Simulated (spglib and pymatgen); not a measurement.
# CdCu2: one structure

This cell was written in a non-standard basis with a shifted origin.

```xyz
24
Lattice="0.0000 0.0000 15.9030 -2.5008 4.3316 0.0000 -5.0017 0.0000 0.0000" Properties=species:S:1:pos:R:3 pbc="T T T"
Cd    -1.8085     2.6764     3.0340
Cd    -4.3093     4.1203    11.9599
Cd    -1.8085     2.6764     0.0334
Cd    -1.8085     2.6764    10.9855
Cd    -1.8085     2.6764     7.9849
Cd    -4.3093     1.2326     4.0084
Cd    -4.3093     4.1203    14.9620
Cd    -4.3093     1.2326     7.0105
Cu    -3.0589     0.5106     1.5337
Cu    -5.5757     1.9637    13.4609
Cu    -4.3093     1.2326    11.4769
Cu    -4.3093     4.1203     7.4935
Cu    -4.3094     2.6764     9.4852
Cu    -0.5581     0.5106     9.4852
Cu    -3.0431     3.3892     5.5094
Cu    -4.3093     1.2326    15.4450
Cu    -1.8085     1.2509     5.5094
Cu    -3.0431     1.9637    13.4609
Cu    -3.0589     0.5106     9.4852
Cu    -5.5757     3.3892     5.5094
Cu    -6.8102     4.1019    13.4609
Cu    -0.5581     0.5106     1.5337
Cu    -4.3094     2.6764     1.5337
Cu    -4.3093     4.1203     3.5254
```

### Question
What is the symmetry of this crystal? Give space group, standard cell and sites.

### Answer
Hexagonal, point group 6/mmm, Pearson symbol hP24; the primitive cell holds 24 atoms. Sites, in one of the equivalent choices of origin:

Space group P6₃/mmc (No. 194); a = b = 5.0017 Å, c = 15.9030 Å, α = β = 90.00°, γ = 120.00°

```json
[
 {"atom": "Cd", "site": "4f", "symmetry": "3m.", "x": "0.6667", "y": "0.3333", "z": "0.1556"},
 {"atom": "Cd", "site": "4e", "symmetry": "3m.", "x": "0.0000", "y": "0.0000", "z": "0.0943"},
 {"atom": "Cu", "site": "6h", "symmetry": "mm2", "x": "0.1646", "y": "0.3291", "z": "0.2500"},
 {"atom": "Cu", "site": "4f", "symmetry": "3m.", "x": "0.3333", "y": "0.6667", "z": "0.1252"},
 {"atom": "Cu", "site": "6g", "symmetry": ".2/m.", "x": "0.5000", "y": "0.5000", "z": "0.5000"}
]
```

Structure: Materials Project mp-568315, relaxed with DFT. By spglib and pymatgen, symprec 0.01 Å.
